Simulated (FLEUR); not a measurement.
# ZnCu: which magnetic order is lowest

Wanted: the moments of ZnCu and the energy of each order that was tried.

Method: PBE; all-electron FLAPW, Dirac cores, scalar-relativistic bands, in FLEUR MaX-R8.1.

### 1. The structure

Symmetry: Pm-3m, No. 221, cubic system. The conventional cell has a = 2.945 Å, b = 2.945 Å, c = 2.945 Å, α = 90.00°, β = 90.00°, γ = 90.00°. Nearest to Zn lie 8 Cu at 2.55 Å. Nearest to Cu lie 8 Zn at 2.55 Å. Farther neighbours are not listed.

As a file:

```
Zn Cu
1.0
     2.94500    0.00000    0.00000
     0.00000    2.94500    0.00000
     0.00000    0.00000    2.94500
Zn Cu
1 1
Cartesian
  1.4725 1.4725 1.4725
  0.0000 0.0000 0.0000
```

### 2. Order 1, typed as ferro +

The parallel start is the test of whether parallel moments hold.

inpgen writes inp.xml from crystal.txt; cutoffs, mixing, functional, smearing and local orbitals are then set in the file. The k list default-1 (kpts.xml, not shown) is a Γ-centred 10×10×10 mesh; where the ranks do not divide the number of points, some are split in two of half the weight.

inp.xml reads:

```
<?xml version="1.0" encoding="UTF-8" standalone="no"?>
<fleurInput fleurInputVersion="0.39">
   <comment>
      ZnCu
   </comment>
   <calculationSetup>
      <cutoffs Kmax="3.6" Gmax="10.8" GmaxXC="10.8" numbands="0"/>
      <scfLoop itmax="90" minDistance="0.00002" maxIterBroyd="15" imix="Anderson" alpha="0.05" precondParam="0.0" spinf="2.0" sdNocoIR="T"/>
      <coreElectrons ctail="T" frcor="F" kcrel="0" coretail_lmax="0"/>
      <xcFunctional name="pbe" relativisticCorrections="F"/>
      <magnetism jspins="2"/>
      <soc l_soc="F" theta="0.0" phi="0.0" spav="F"/>
      <expertModes spex="0" secvar="F"/>
      <geometryOptimization l_f="F" forcealpha="1.0" forcemix="BFGS" epsdisp="0.00001" epsforce="0.00001"/>
      <ldaU l_linMix="F" mixParam="0.05" spinf="1.0"/>
   </calculationSetup>
   <cell>
      <bzIntegration valenceElectrons="23.0" mode="hist" fermiSmearingEnergy="0.00183747">
         <kPointListSelection listName="default-1"/>
         <xi:include xmlns:xi="http://www.w3.org/2001/XInclude" href="kpts.xml"> </xi:include>
      </bzIntegration>
      <xi:include xmlns:xi="http://www.w3.org/2001/XInclude" href="sym.xml"> </xi:include>
      <bulkLattice scale="1.0">
         <bravaisMatrix>
            <row-1>    5.5652434369469992     0.0000000000000000     0.0000000000000000</row-1>
            <row-2>    0.0000000000000000     5.5652434369469992     0.0000000000000000</row-2>
            <row-3>    0.0000000000000000     0.0000000000000000     5.5652434369469992</row-3>
         </bravaisMatrix>
      </bulkLattice>
   </cell>
   <atomSpecies>
      <species name="Zinc (Zn)" element="Zn" atomicNumber="30">
         <mtSphere radius="2.35" gridPoints="777" logIncrement="0.016"/>
         <atomicCutoffs lmax="8" lnonsphr="6"/>
         <electronConfig flipSpins="F">
            <coreConfig>(1s1/2) (2s1/2) (2p1/2) (2p3/2) (3s1/2) (3p1/2) (3p3/2)</coreConfig>
            <valenceConfig>(4s1/2) (3d3/2) (3d5/2)</valenceConfig>
         </electronConfig>
         <energyParameters s="4" p="4" d="3" f="4"/>
      </species>
      <species name="Copper (Cu.500" element="Cu" atomicNumber="29">
         <mtSphere radius="2.35" gridPoints="777" logIncrement="0.016"/>
         <atomicCutoffs lmax="8" lnonsphr="6"/>
         <electronConfig flipSpins="F">
            <coreConfig>(1s1/2) (2s1/2) (2p1/2) (2p3/2) (3s1/2) (3p1/2) (3p3/2)</coreConfig>
            <valenceConfig>(4s1/2) (3d3/2) (3d5/2)</valenceConfig>
            <stateOccupation state="(4s1/2)" spinUp="0.75" spinDown="0.25"/>
         </electronConfig>
         <energyParameters s="4" p="4" d="3" f="4"/>
      </species>
   </atomSpecies>
   <atomGroups>
      <atomGroup species="Zinc (Zn)">
         <relPos label="                   1">1.000/2.000 1.000/2.000 1.000/2.000</relPos>
         <force calculate="T" relaxXYZ="TTT"/>
      </atomGroup>
      <atomGroup species="Copper (Cu.500">
         <relPos label="                   2">.0000000000 .0000000000 .0000000000</relPos>
         <force calculate="T" relaxXYZ="TTT"/>
      </atomGroup>
   </atomGroups>
   <output dos="F" band="F" slice="F">
      <bandDOS minEnergy="-.5*Htr" maxEnergy="0.5*Htr" sigma="0.015" storeEVData="T"/>
      <plotting iplot="0" polar="F">
         <plot TwoD="T" vec1="  1.0  0.0  0.0" vec2="  0.0  1.0  0.0" vec3="  0.0  0.0  1.0" zero="  0.0  0.0  0.0" file="plot"/>
      </plotting>
      <moessbauerParams electricFieldGradient="F" isomerShift="F" coreHyperfine="F" valenceHyperfine="F"/>
   </output>
</fleurInput>
```

crystal.txt reads:

```
ZnCu
&input film=F cartesian=F /
2.94500000000  0.00000000000  0.00000000000
0.00000000000  2.94500000000  0.00000000000
0.00000000000  0.00000000000  2.94500000000
1.8897261246
1.0 1.0 1.0

2
30 0.50000000000  0.50000000000  0.50000000000
29 0.00000000000  0.00000000000  0.00000000000 : 0.500

&kpt div1=10 div2=10 div3=10 gamma=T /
```

Command:

```bash
$ OMP_NUM_THREADS=1 inpgen -f crystal.txt > inpgen.log  # inp.xml is then edited as shown
$ OMP_NUM_THREADS=1 mpirun -n 4 fleur_MPI > fleur.log
```

What it wrote:

```text
Welcome to FLEUR        (www.flapw.de)
      MaX-Release 8.1          (www.max-centre.eu)

 ========== k-point set info ==========
 Selected k-point list: default-1
 k-point list type: mesh
 10 x 10 x 10
 Number of k points: 56

 ------------Calculation Setup---------------------------
 Number of MPI-tasks      :            4
 Number of PE/node        :            4
 Number of OMP-threads    :            1
 k-points in parallel     :            4
 pe's per k-point         :            1
 No of k-point loops      :           14
 Eigenvalue solver        :       lapack
 Number of basis functions:          147
 Approximate size of matrices (H+S) per k-point:         0.000 GB
 --------------------------------------------------------
 Iteration:     1   Distance:      30.53677281 me/bohr^3
 Iteration:     2   Distance:      20.85790727 me/bohr^3
 Iteration:     3   Distance:       7.15538881 me/bohr^3
 Iteration:     4   Distance:       6.11595098 me/bohr^3
 Iteration:     5   Distance:       7.58833283 me/bohr^3
 Iteration:     6   Distance:       0.92444752 me/bohr^3
 Iteration:     7   Distance:       0.94171002 me/bohr^3
 Iteration:     8   Distance:       0.35031900 me/bohr^3
 Iteration:     9   Distance:       0.44176583 me/bohr^3
 Iteration:    10   Distance:       0.09746007 me/bohr^3
 Iteration:    11   Distance:       0.04893778 me/bohr^3
 Iteration:    12   Distance:       0.01362525 me/bohr^3
 Iteration:    13   Distance:       0.00991099 me/bohr^3
 Iteration:    14   Distance:       0.00241792 me/bohr^3
 Iteration:    15   Distance:       0.00224953 me/bohr^3
 Iteration:    16   Distance:       0.00169926 me/bohr^3
 Iteration:    17   Distance:       0.00072872 me/bohr^3
 Iteration:    18   Distance:       0.00036324 me/bohr^3
 Iteration:    19   Distance:       0.00016949 me/bohr^3
 Iteration:    20   Distance:       0.00004579 me/bohr^3
 Iteration:    21   Distance:       0.00005153 me/bohr^3
 Iteration:    22   Distance:       0.00002079 me/bohr^3
 Iteration:    23   Distance:       0.00000116 me/bohr^3

 ********************************************************************
 Run finished successfully
 Stop message:
   all done
 ********************************************************************

--- out.xml (last complete iteration) ---
<iteration numberForCurrentRun="   23" overallNumber="   23">
         <energyParameters units="Htr">
            <atomicEP atomType="1" spin="1" branch="4s" branchLowest="-4.35" branchHighest="1.21" value="0.1070889390"/>
            <atomicEP atomType="1" spin="1" branch="4p" branchLowest="-2.66" branchHighest="1.82" value="0.2743762118"/>
            <atomicEP atomType="1" spin="1" branch="3d" branchLowest="-9.99" branchHighest="0.08" value="0.0271819421"/>
            <atomicEP atomType="1" spin="1" branch="4f" branchLowest="-9.99" branchHighest="3.44" value="0.6110005749"/>
            <atomicEP atomType="2" spin="1" branch="4s" branchLowest="-3.86" branchHighest="1.38" value="0.1452878615"/>
            <atomicEP atomType="2" spin="1" branch="4p" branchLowest="-2.29" branchHighest="1.98" value="0.2975572797"/>
            <atomicEP atomType="2" spin="1" branch="3d" branchLowest="-9.99" branchHighest="0.25" value="0.1776784053"/>
            <atomicEP atomType="2" spin="1" branch="4f" branchLowest="-9.99" branchHighest="3.48" value="0.6253461069"/>
            <atomicEP atomType="1" spin="2" branch="4s" branchLowest="-4.35" branchHighest="1.21" value="0.1070889230"/>
            <atomicEP atomType="1" spin="2" branch="4p" branchLowest="-2.66" branchHighest="1.82" value="0.2743761907"/>
            <atomicEP atomType="1" spin="2" branch="3d" branchLowest="-9.99" branchHighest="0.08" value="0.0271819412"/>
            <atomicEP atomType="1" spin="2" branch="4f" branchLowest="-9.99" branchHighest="3.44" value="0.6110005498"/>
            <atomicEP atomType="2" spin="2" branch="4s" branchLowest="-3.86" branchHighest="1.38" value="0.1452878498"/>
            <atomicEP atomType="2" spin="2" branch="4p" branchLowest="-2.29" branchHighest="1.98" value="0.2975572655"/>
            <atomicEP atomType="2" spin="2" branch="3d" branchLowest="-9.99" branchHighest="0.25" value="0.1776784042"/>
            <atomicEP atomType="2" spin="2" branch="4f" branchLowest="-9.99" branchHighest="3.48" value="0.6253460908"/>
         </energyParameters>
         <bandgap value="0.0362309742" units="eV"/>
         <sumValenceSingleParticleEnergies value="2.3155865078" units="Htr"/>
         <FermiEnergy value="0.2977737187" units="Htr"/>
         <valenceDensity>
            <mtCharges spin="1">
               <mtCharge atomType="1" total="5.4657565" s="0.3016542" p="0.2747716" d="4.8773033" f="0.0092218"/>
               <mtCharge atomType="2" total="5.0877245" s="0.2339375" p="0.2138112" d="4.6308027" f="0.0069912"/>
            </mtCharges>
            <mtCharges spin="2">
               <mtCharge atomType="1" total="5.4657565" s="0.3016542" p="0.2747716" d="4.8773033" f="0.0092218"/>
               <mtCharge atomType="2" total="5.0877245" s="0.2339375" p="0.2138112" d="4.6308027" f="0.0069912"/>
            </mtCharges>
            <spinDependentCharge spin="1" total="11.5000000" interstitial="0.9465190" mtSpheres="10.5534810"/>
            <spinDependentCharge spin="2" total="11.5000000" interstitial="0.9465190" mtSpheres="10.5534810"/>
            <totalCharge value="23.0000000000"/>
         </valenceDensity>
         <coreStates atomType="     1" atomicNumber=" 30" spin="1" kinEnergy="    858.1850833451" eigValSum="   -513.5876036807" lostElectrons=" 0.001009">
            <state n="1" l="0" j="0.5" energy="-349.5751481637" weight="1.0000000000"/>
            <state n="2" l="0" j="0.5" energy="-42.1617169800" weight="1.0000000000"/>
            <state n="2" l="1" j="0.5" energy="-37.0811362316" weight="1.0000000000"/>
            <state n="2" l="1" j="1.5" energy="-36.2038914222" weight="2.0000000000"/>
            <state n="3" l="0" j="0.5" energy="-4.3532595912" weight="1.0000000000"/>
            <state n="3" l="1" j="0.5" energy="-2.7447302921" weight="1.0000000000"/>
            <state n="3" l="1" j="1.5" energy="-2.6319147889" weight="2.0000000000"/>
         </coreStates>
         <coreStates atomType="     1" atomicNumber=" 30" spin="2" kinEnergy="    858.1850833411" eigValSum="   -513.5876036817" lostElectrons=" 0.001009">
            <state n="1" l="0" j="0.5" energy="-349.5751481637" weight="1.0000000000"/>
            <state n="2" l="0" j="0.5" energy="-42.1617169801" weight="1.0000000000"/>
            <state n="2" l="1" j="0.5" energy="-37.0811362316" weight="1.0000000000"/>
            <state n="2" l="1" j="1.5" energy="-36.2038914223" weight="2.0000000000"/>
            <state n="3" l="0" j="0.5" energy="-4.3532595913" weight="1.0000000000"/>
            <state n="3" l="1" j="0.5" energy="-2.7447302923" weight="1.0000000000"/>
            <state n="3" l="1" j="1.5" energy="-2.6319147890" weight="2.0000000000"/>
         </coreStates>
         <coreStates atomType="     2" atomicNumber=" 29" spin="1" kinEnergy="    795.2248152188" eigValSum="   -474.3196576160" lostElectrons=" 0.001852">
            <state n="1" l="0" j="0.5" energy="-324.8367742652" weight="1.0000000000"/>
            <state n="2" l="0" j="0.5" energy="-38.6920345111" weight="1.0000000000"/>
            <state n="2" l="1" j="0.5" energy="-33.8499903158" weight="1.0000000000"/>
            <state n="2" l="1" j="1.5" energy="-33.0969300080" weight="2.0000000000"/>
            <state n="3" l="0" j="0.5" energy="-3.8609309420" weight="1.0000000000"/>
            <state n="3" l="1" j="0.5" energy="-2.3589838850" weight="1.0000000000"/>
            <state n="3" l="1" j="1.5" energy="-2.2635418404" weight="2.0000000000"/>
         </coreStates>
         <coreStates atomType="     2" atomicNumber=" 29" spin="2" kinEnergy="    795.2248152036" eigValSum="   -474.3196576135" lostElectrons=" 0.001852">
            <state n="1" l="0" j="0.5" energy="-324.8367742651" weight="1.0000000000"/>
            <state n="2" l="0" j="0.5" energy="-38.6920345108" weight="1.0000000000"/>
            <state n="2" l="1" j="0.5" energy="-33.8499903155" weight="1.0000000000"/>
            <state n="2" l="1" j="1.5" energy="-33.0969300077" weight="2.0000000000"/>
            <state n="3" l="0" j="0.5" energy="-3.8609309416" weight="1.0000000000"/>
            <state n="3" l="1" j="0.5" energy="-2.3589838847" weight="1.0000000000"/>
            <state n="3" l="1" j="1.5" energy="-2.2635418402" weight="2.0000000000"/>
         </coreStates>
         <allElectronCharges>
            <spinDependentCharge spin="1" total="29.5000000" interstitial="0.9491533" mtSpheres="28.5508467"/>
            <spinDependentCharge spin="2" total="29.5000000" interstitial="0.9491533" mtSpheres="28.5508467"/>
            <totalCharge value="58.9999999638"/>
         </allElectronCharges>
         <magneticMomentsInMTSpheres units="muBohr">
            <globalMagMoment atomType="1" vec="0.00000   0.00000   0.00000"/>
            <localMagMoment atomType="1" vec="0.00000   0.00000   0.00000"/>
            <globalMagMoment atomType="2" vec="0.00000   0.00000   0.00000"/>
            <localMagMoment atomType="2" vec="0.00000   0.00000   0.00000"/>
         </magneticMomentsInMTSpheres>
         <moessbauerParams unitsHFF="kG" unitsIS="e/bohr^3" unitsEFG="Htr/bohr^2">
         </moessbauerParams>
         <totalEnergy value="    -3451.1654665740" units="Htr">
            <sumOfEigenvalues value="    -1973.4989360840">
               <coreElectrons value="-1975.8145225918"/>
               <valenceElectrons value="2.3155865078"/>
            </sumOfEigenvalues>
            <densityCoulombPotentialIntegral value="-5305.4487369877"/>
            <densityEffectivePotentialIntegral value="-5486.5392861242"/>
            <chargeDenXCDenIntegral value="-139.3234007774"/>
            <FockExchangeEnergyValence value="0.0000000000"/>
            <FockExchangeEnergyCore value="0.0000000000"/>
            <atomTypeDependentContributions atomType="1">
               <electronNucleiInteractionDifferentMTs value="2161.5640281916"/>
               <MadelungTerm value="-10.8379869474"/>
            </atomTypeDependentContributions>
            <atomTypeDependentContributions atomType="2">
               <electronNucleiInteractionDifferentMTs value="1990.5579879229"/>
               <MadelungTerm value="-9.1980442811"/>
            </atomTypeDependentContributions>
            <tkbTimesEntropy value="0.0001923483"/>
            <freeEnergy value="-3451.1656589223"/>
            <extrapolationTo0K value="-3451.1655627481"/>
         </totalEnergy>
         <densityConvergence units="me/bohr^3">
            <chargeDensity spin="1" distance="0.0000006740"/>
            <chargeDensity spin="2" distance="0.0000005321"/>
            <overallChargeDensity distance="0.0000011570"/>
            <spinDensity distance="0.0000003690"/>
         </densityConvergence>
      </iteration>
```

The job ended after 11 s (4 MPI ranks of Intel Xeon Platinum 8488C (Sapphire Rapids), shared host; peak memory 0.2 GiB).

Read from the output:

```
free energy                                                       : -93911.0017 eV
program's band gap on this mesh (in a metal only a level spacing) : 0.03623 eV
final state                                                       : non-magnetic
```

After 23 cycles the seed has died away: no moment is left.

(Part 1 of 3 ends here.)

[Logs and program files are shortened in this print: banners, set-up blocks, solver, clock and traceback lines can be left out without a mark of their own.]

[Logs are printed without paths, hosts, clocks, repeated set-up lines and the standing remarks that a program may print on its own settings, such as how far it seeks lower states.]

[Hosts, paths, dates, database ids (printed as entryN), source tags and the programs' standing remarks are cut or masked in the printed files.]

[Where a cell is said to come from a database of computed structures, the database is the Materials Project.]
